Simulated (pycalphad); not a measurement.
**Effect of Sn content in Zr-Sn**

CALPHAD calculation (pycalphad, COST 507 light-alloy database (1999)), 1 atm. The data set is of 1999 and partly superseded. Amounts are mole fractions of atoms. Diffusion is slow at the low end, where real alloys seldom reach equilibrium.

```csv
alloy,liquidus (°C),first solid,solidus (°C),phases at 227 °C
Zr-9.295Sn (wt.%),1718,bcc,1681,"hcp 0.64, SNZR4 0.36"
Zr-18.2Sn (wt.%),1617,bcc,1603,"SNZR4 0.73, hcp 0.27"
Zr-64.62Sn (wt.%),1658,SN3ZR5,1160,"SN2ZR 0.72, SN3ZR5 0.28"
```

Database names, with the compositions (at.%) that they take in these runs: SNZR4: Zr 80 Sn 20; SN3ZR5: Zr 62 Sn 38; SN2ZR: Sn 67 Zr 33.
